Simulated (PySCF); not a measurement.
PySCF input file for Si(H)(F)(vinyl)(NH2) (C2H6FNSi), SMILES C([SiH](N)F)=C, SMD-M06-2X/6-31G*. Coordinates come from a ωB97X-D3(BJ)/def2-SVP optimisation. The structure was generated by enumeration, and PubChem lists no compound with its InChIKey, so it may never have been made. One conformer was computed; it need not be the lowest.

```python
import numpy as np
from pyscf import gto, scf, dft
from pyscf.solvent import smd

mol = gto.M(
    atom='''
    Si    0.40120670   -0.22332831    0.45251098
    N     1.91380464    0.36617110   -0.09165200
    F    -0.11754680   -1.55369566   -0.35599575
    C    -0.91261067    1.05762183    0.15822174
    C    -2.01106433    0.78196606   -0.55589710
    H     0.56232004   -0.65188285    1.86473694
    H     2.78433375   -0.08884070    0.16027448
    H     1.99262862    0.86546972   -0.97115958
    H    -0.79040654    2.06820056    0.57046464
    H    -2.17183711   -0.21421637   -0.98413753
    H    -2.79059398    1.53040184   -0.74375458
    ''',
    basis='6-31G*',
    charge=0,
    spin=0,
    max_memory=1600,
    verbose=3,
)
mf = dft.RKS(mol, xc='m06-2x').density_fit(auxbasis='def2-universal-jkfit')
mf.grids.level = 4
mf.conv_tol = 1e-9
mf.max_cycle = 100
mf.kernel()
res = {}
for name in ['water', 'dichloromethane', 'acetonitrile']:
    s = mf.SMD()
    s.with_solvent.solvent, s.with_solvent.sasa_ng = name, 194
    s.kernel(mf.make_rdm1())
    res[name] = (s.e_tot, s.with_solvent.get_cds(), s.dip_moment(), s.mo_energy, s.converged)
    print(f'SMD {name}: dG(solv) = {(s.e_tot - mf.e_tot) * 627.509474:.3f} kcal/mol, of which CDS {res[name][1] * 627.509474:.3f}')
```

It prints:

```
converged SCF energy = -523.83175372284
converged SCF energy = -523.833958356107
Dipole moment(X, Y, Z, Debye):  1.20491,  1.74186, -0.51744
SMD water: dG(solv) = -1.383 kcal/mol, of which CDS 4.931
converged SCF energy = -523.838930133399
Dipole moment(X, Y, Z, Debye):  1.16882,  1.69008, -0.49940
SMD dichloromethane: dG(solv) = -4.503 kcal/mol, of which CDS 0.849
converged SCF energy = -523.838940715187
Dipole moment(X, Y, Z, Debye):  1.19902,  1.73348, -0.51448
SMD acetonitrile: dG(solv) = -4.510 kcal/mol, of which CDS 1.648
```

The calculation finished and met its thresholds.

Cost: about 2.5 core-minutes (a rough figure).
